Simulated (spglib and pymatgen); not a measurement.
Space group Immm (No. 71); a = 3.8583 Å, b = 6.4797 Å, c = 12.6909 Å, α = β = γ = 90.00°

| atom | site | symmetry | x | y | z |
|---|---|---|---|---|---|
| Sc | 2d | mmm | 0.0000 | 0.5000 | 0.0000 |
| Sc | 4i | mm2 | 0.0000 | 0.0000 | 0.1266 |
| Si | 4j | mm2 | 0.0000 | 0.5000 | 0.2197 |
| Si | 4h | m2m | 0.5000 | 0.1878 | 0.0000 |
| Ni | 8l | m.. | 0.0000 | 0.1963 | 0.3250 |

**Question.** List all atoms of the conventional cell.

**Answer.** 22 atoms, in fractional coordinates:

```csv
atom,x,y,z
Sc,0.0000,0.5000,0.0000
Sc,0.5000,0.0000,0.5000
Sc,0.0000,0.0000,0.1266
Sc,0.0000,0.0000,0.8734
Sc,0.5000,0.5000,0.3734
Sc,0.5000,0.5000,0.6266
Si,0.0000,0.5000,0.2197
Si,0.0000,0.5000,0.7803
Si,0.5000,0.0000,0.2803
Si,0.5000,0.0000,0.7197
Si,0.0000,0.3122,0.5000
Si,0.0000,0.6878,0.5000
Si,0.5000,0.1878,0.0000
Si,0.5000,0.8122,0.0000
Ni,0.0000,0.1963,0.3250
Ni,0.0000,0.1963,0.6750
Ni,0.0000,0.8037,0.3250
Ni,0.0000,0.8037,0.6750
Ni,0.5000,0.3037,0.1750
Ni,0.5000,0.3037,0.8250
Ni,0.5000,0.6963,0.1750
Ni,0.5000,0.6963,0.8250
```

Coordinates from mp-1103076 of the Materials Project (computed, not measured). By spglib and pymatgen, symprec 0.01 Å.
